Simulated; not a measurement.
Job for the program: R-PBE0/def2-TZVPPD on PH3 (SMILES P) with ghost functions. Files ending in .json are basis or fitting sets from the Basis Set Exchange.

Input for the program:
```yaml
crystal:
  periodic: [false, false, false]
  atoms:
    - {symbol: P, position_ang: [0.46594551, 0.04365740, 0.27277868]}
    - {symbol: H, position_ang: [-0.91299656, -0.17786420, 0.04703870]}
    - {symbol: H, position_ang: [0.27891619, 1.35649639, 0.76593879]}
    - {symbol: H, position_ang: [0.70849760, 0.48006517, -1.06108161]}
basis:
  gaussian:
    orbitals: def2-TZVPPD.json
    ghost_atoms:
      - {symbol: C, position_ang: [0.38029882, 0.47069930, 3.93155867]}
      - {symbol: N, position_ang: [-0.66272609, -0.23954699, 3.19297174]}
      - {symbol: H, position_ang: [0.17645562, 1.54216082, 3.89872153]}
      - {symbol: H, position_ang: [1.33931838, 0.30693449, 3.43800765]}
      - {symbol: H, position_ang: [0.48395184, 0.17717944, 4.98422420]}
      - {symbol: H, position_ang: [-1.57236998, -0.08859942, 3.61183383]}
      - {symbol: H, position_ang: [-0.49152602, -1.23762794, 3.19757834]}
hamiltonian:
  xc: {name: PBE0}
scf: {lower_state_search: off}
```

Problem. What total energy does the run end on?

Solution. -343.0171 hartree.
